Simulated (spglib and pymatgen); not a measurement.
Ti₂V(PO₄)₃: trigonal, a = 8.7020 Å, b = 8.7020 Å, c = 20.8818 Å, α = 90.00°, β = 90.00°, γ = 120.00°.

Compute d for (133) and (1 -2 1) and their interplanar angle.

d(133) = 2.002 Å, d(1 -2 1) = 4.259 Å, angle between normals 128.1°; both lie in the zone [9 2 -5].

Give the spacings of the planes (331) and (203) and the angle between them.

d(331) = 1.447 Å, d(203) = 3.314 Å, angle between normals 37.6°; both lie in the zone [9 -7 -6].

Compute d for (0 -2 3) and (3 3 -1) and their interplanar angle.

d(0 -2 3) = 3.314 Å, d(3 3 -1) = 1.447 Å, angle between normals 142.4°; both lie in the zone [-7 9 6].

The structure is the DFT-relaxed one (GGA, GGA+U or r2SCAN) of Materials Project entry mp-771649. Analysis: spglib and pymatgen, 0.01 Å.
